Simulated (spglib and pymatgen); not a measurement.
## B4OsW: a form to analyse

An unreduced description of a crystal follows.

```
B4OsW
1.0
    2.75464     0.89547    -0.37261
   -4.01140     6.57756    -2.40339
    2.39753    -5.47272     4.57213
B Os W
4 1 1
Cartesian
  0.47508   3.85087  -0.78760
  2.81115  -2.15658   2.04492
  1.84542   0.04783   0.20326
  1.46848   1.58330   1.10682
  2.17054  -0.01927   2.44568
  3.52705  -3.79074   3.41016
```

Q: Determine the space group and list the independent atoms.

A: Hexagonal, point group -6m2, Pearson symbol hP6; the primitive cell holds 6 atoms. Sites, in one of the equivalent choices of origin:

Space group P-6m2 (No. 187); a = b = 2.920 Å, c = 7.524 Å, α = β = 90.00°, γ = 120.00°

```json
[
 {"atom": "B", "site": "2g", "symmetry": "3m.", "x": "0.0000", "y": "0.0000", "z": "0.2928"},
 {"atom": "B", "site": "2i", "symmetry": "3m.", "x": "0.6667", "y": "0.3333", "z": "0.2014"},
 {"atom": "Os", "site": "1a", "symmetry": "-6m2", "x": "0.0000", "y": "0.0000", "z": "0.0000"},
 {"atom": "W", "site": "1f", "symmetry": "-6m2", "x": "0.6667", "y": "0.3333", "z": "0.5000"}
]
```

Coordinates from mp-1228631 of the Materials Project (computed, not measured). Worked out with spglib and pymatgen to 0.01 Å.
